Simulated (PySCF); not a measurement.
Gas-phase reaction: SiHCl + SiH₃ = SiCl + SiH₄

Computed with PySCF (xtb for GFN2) and rigid-rotor harmonic-oscillator thermochemistry at 1 bar. † marks an energy on the PBE0/def2-TZVP geometry and frequencies; other levels use their own. MP2 freezes the core. 6-31G* has spherical d functions here. Open shells (unrestricted): SiH₃ (multiplicity 2), SiCl (multiplicity 2, electronic degeneracy 4); the rest are closed-shell singlets. GFN2 has no spin-polarisation term. Spin-orbit splitting is ignored; it lowers the true energy and changes the entropy of SiCl. B3LYP is the form with VWN-RPA correlation. SiHCl: computed as isolated molecules; such fragments, hydroxides, amides, oligomers or adducts are transient or little studied in the gas. MP2 isn't extrapolated to the basis-set limit; its ΔH°(298 K) is -75.9 kJ in def2-SVP and -74.8 kJ in def2-TZVPP. The harmonic model lacks anharmonicity and excited electronic states, which grow with temperature; levels with a mode under 35 cm⁻¹ are left out.

| level | ΔE electronic, kJ | ΔH°(298 K), kJ | ΔS°(298 K), J/K | ΔG°(600 K), kJ |
|---|---|---|---|---|
| B3LYP/6-31G* | -86 | -78 | -25 | -63 |
| B3LYP/def2-TZVP† | -84 | -77 | -25 | -61 |
| BLYP/def2-TZVP† | -82 | -75 | -25 | -59 |
| GFN2-xTB | -76 | -71 | -24 | -56 |
| HF/6-31G* | -86 | -78 | -25 | -63 |
| MP2/def2-SVP† | -84 | -76 | -25 | -60 |
| MP2/def2-TZVPP† | -83 | -75 | -25 | -59 |
| PBE0/def2-SVP† | -82 | -74 | -25 | -59 |
| PBE0/def2-TZVP | -81 | -74 | -25 | -58 |
| r2SCAN/def2-TZVP† | -79 | -71 | -25 | -56 |
| LDA/def2-TZVP† | -80 | -72 | -25 | -57 |
ΔH° is lowest at B3LYP/6-31G* and highest at GFN2-xTB. No reference value is set beside these.
